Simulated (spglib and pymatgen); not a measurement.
Simulated powder pattern, Cu Kα1, λ = 1.54056 Å (kinematic, ideal powder, no thermal factors, no anomalous dispersion; the 14 strongest lines at most, above 1 %, up to 2θ = 90°):

```json
[
 {"2θ (°)": "17.24", "I/Imax (%)": "35"},
 {"2θ (°)": "23.87", "I/Imax (%)": "49"},
 {"2θ (°)": "28.64", "I/Imax (%)": "87"},
 {"2θ (°)": "31.47", "I/Imax (%)": "66"},
 {"2θ (°)": "34.45", "I/Imax (%)": "100"},
 {"2θ (°)": "36.10", "I/Imax (%)": "35"},
 {"2θ (°)": "38.02", "I/Imax (%)": "67"},
 {"2θ (°)": "38.41", "I/Imax (%)": "68"},
 {"2θ (°)": "39.88", "I/Imax (%)": "65"},
 {"2θ (°)": "45.35", "I/Imax (%)": "38"},
 {"2θ (°)": "47.35", "I/Imax (%)": "47"},
 {"2θ (°)": "56.24", "I/Imax (%)": "26"},
 {"2θ (°)": "60.90", "I/Imax (%)": "35"},
 {"2θ (°)": "70.20", "I/Imax (%)": "28"}
]
```

To which candidate does the pattern belong?
A. TmAlGe, Cmcm (No. 63), a = 3.9963 Å, b = 10.2797 Å, c = 5.6802 Å, α = β = γ = 90.00°
B. Tm3AlN, Pm-3m (No. 221), a = b = c = 4.6574 Å, α = β = γ = 90.00°
C. TmAlGa, P-6m2 (No. 187), a = b = 4.4008 Å, c = 3.4724 Å, α = β = 90.00°, γ = 120.00°
D. Tm(NiGe)2, I4/mmm (No. 139), a = b = 4.0078 Å, c = 9.6687 Å, α = β = γ = 90.00°

A, TmAlGe, Cmcm (No. 63), a = 3.9963 Å, b = 10.2797 Å, c = 5.6802 Å, α = β = γ = 90.00°

Other candidates: TmAlGa, DFT-relaxed, Materials Project mp-1216531; Tm3AlN, DFT-relaxed, Materials Project mp-1018641; Tm(NiGe)2, DFT-relaxed, Materials Project mp-4195.

Coordinates from mp-1072024 of the Materials Project (computed, not measured). Analysis: spglib and pymatgen, 0.01 Å.
